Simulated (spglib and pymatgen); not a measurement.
# Nb₃VSe₆ in P6₃22

```cif
data_Nb6Se12V2
_chemical_formula_sum 'Nb6 V2 Se12'
_space_group_name_H-M_alt 'P6322'
_space_group_IT_number 182
_space_group_name_Hall 'P 6c 2c'
_cell_length_a 6.07608
_cell_length_b 6.07608
_cell_length_c 12.81985
_cell_angle_alpha 90.000
_cell_angle_beta 90.000
_cell_angle_gamma 120.000
loop_
_atom_site_label
_atom_site_type_symbol
_atom_site_symmetry_multiplicity
_atom_site_Wyckoff_symbol
_atom_site_fract_x
_atom_site_fract_y
_atom_site_fract_z
_atom_site_occupancy
Nb1 Nb 2 a 0.00000 0.00000 0.00000 1
Nb2 Nb 4 f 0.66667 0.33333 0.00006 1
V1 V 2 c 0.33333 0.66667 0.25000 1
Se1 Se 12 i 0.33289 0.00206 0.12960 1
```

Question: Decompose the zone-centre vibrations into irreducible representations and say which are IR or Raman active.

Answer: Point group 622, 20 atoms in the primitive cell, 60 modes. Γ = 4A1 + 6A2 + 5B1 + 5B2 + 10E1 + 10E2. Acoustic: A2 + E1. IR active: 5A2 + 9E1. Raman active: 4A1 + 9E1 + 10E2. Silent: 5B1 + 5B2. (Labels as in phonopy's character tables, standard setting.)…

Coordinates from mp-1105840 of the Materials Project (computed, not measured). Worked out with spglib and pymatgen to 0.01 Å.
